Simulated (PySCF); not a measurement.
Gas-phase reaction: AlH(CH3)2 + H2 = AlH + 2 CH4

Method: PySCF energies plus ideal-gas RRHO corrections (1 bar). † marks an energy on the PBE0/def2-TZVP geometry and frequencies; other levels use their own. 6-31G* has spherical d functions here. All species are closed-shell singlets. B3LYP is the form with VWN-RPA correlation. AlH(CH3)2: computed as isolated molecules; such fragments, hydroxides, amides, oligomers or adducts are transient or little studied in the gas.

BLYP/def2-TZVP† gives ΔH°(298 K) = 73 kJ.

Problem. What do r2SCAN/def2-TZVP†, B3LYP/6-31G*, PBE0/def2-QZVP† give?

Solution. r2SCAN/def2-TZVP†: 121 kJ; B3LYP/6-31G*: 65 kJ; PBE0/def2-QZVP†: 100 kJ. For scale, ΔH°(298 K) is 73 kJ at this level, 98 kJ at ωB97M-V/def2-TZVP†, and runs from 42 to 124 kJ over the 19 levels computed.
